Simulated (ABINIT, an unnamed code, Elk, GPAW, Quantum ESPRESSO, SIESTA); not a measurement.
**Code comparison for NaLiICl (P1, 4 atoms in the cell)**

Self-consistent single point.

```yaml
crystal:
  lattice:
    - [4.09164, 0.00000, 0.00000]
    - [0.00000, 4.09164, 0.00000]
    - [0.00000, 0.00000, 6.21534]
  atoms:
    - { symbol: Na, position: [0.49334, 0.48004, 0.51119] }
    - { symbol: Li, position: [0.00176, 0.01843, 0.99629] }
    - { symbol: I, position: [0.49678, 0.47942, 0.99479] }
    - { symbol: Cl, position: [0.00812, 0.02211, 0.49772] }
```

Shared settings, as the unnamed code writes them: kpoints.mp_grid.grid = 4 4 3; scf.occupations.method = fermi_dirac; scf.occupations.width = 0.01 eV. Potentials and cutoffs stand in the table.

```json
[
 {"code": "SIESTA", "model": "GGA PBEsol, numerical atomic orbitals DZP, PseudoDojo PBEsol standard norm-conserving potentials (rewritten from UPF to PSML)", "pressure (GPa)": "-0.59", "largest force (eV/Å)": "0.325", "gap on the mesh (eV)": "4.194", "cutoff": "grid 350 Ry"},
 {"code": "ABINIT", "model": "PBEsol, PAW (JTH v2.0 PBE PAW, files made for PBE)", "pressure (GPa)": "-0.71", "largest force (eV/Å)": "0.278", "gap on the mesh (eV)": "4.046", "cutoff": "30 Ha"},
 {"code": "unnamed code", "model": "PBEsol, PAW files made with PBE", "pressure (GPa)": "-0.68", "largest force (eV/Å)": "0.276", "gap on the mesh (eV)": "4.055", "cutoff": "420 eV"},
 {"code": "Quantum ESPRESSO", "model": "PBEsol, SSSP 1.1.2 precision (PBE) pseudopotentials", "pressure (GPa)": "-0.65", "largest force (eV/Å)": "0.280", "gap on the mesh (eV)": "4.042", "cutoff": "75 Ry"},
 {"code": "Elk", "model": "PBEsol, all-electron FP-LAPW, Elk's shipped species files, APW+lo basis with extra local orbitals", "pressure (GPa)": "–", "largest force (eV/Å)": "–", "gap on the mesh (eV)": "4.011", "cutoff": "rgkmax 8"},
 {"code": "GPAW", "model": "PBEsol, GPAW PAW datasets PBEsol (made by gpaw-setup)", "pressure (GPa)": "-0.63", "largest force (eV/Å)": "0.281", "gap on the mesh (eV)": "4.065", "cutoff": "800 eV"}
]
```

Size of the force on each atom (eV/Å): Sizes of forces hide their directions.

| code | Na1 | Li2 | I3 | Cl4 |
|---|---|---|---|---|
| SIESTA | 0.274 | 0.197 | 0.325 | 0.232 |
| ABINIT | 0.268 | 0.150 | 0.278 | 0.216 |
| unnamed code | 0.256 | 0.149 | 0.276 | 0.206 |
| Quantum ESPRESSO | 0.266 | 0.150 | 0.280 | 0.215 |
| GPAW | 0.259 | 0.154 | 0.281 | 0.208 |

A dash marks a value that a program does not give, or that is left out as unsure.

Gaps are read on the mesh.

On the unnamed code's run: spin-orbit coupling is off.

The spread over the programs that give each value: pressure within 0.12 GPa; largest force within 0.049 eV/Å; gap on the mesh within 0.183 eV.

SIESTA uses small atom-centred bases, whose incompleteness enters pressures, forces and empty levels differently from a plane-wave cutoff. Elk treats all electrons, but the usual bases taken here (sphere radii, linearisation, local orbitals, empty states) were not tested for convergence, so the values are no reference for the others. The unnamed code's pressure is given at a fixed set of plane waves, as the other plane-wave codes print theirs. In the gap, SIESTA (by 0.144) lies more than 0.12 eV from the median of the plane-wave programs.

The starting cell comes from a database of computed structures (which also holds hypothetical and non-ambient phases and stackings), without a prior relaxation at this level. Its atoms were displaced at random from the sites of space group no. 123.

Left out of this page: CP2K (unsound by tests on forces, stress, charge or solver warnings).

Keys are those of the unnamed code.
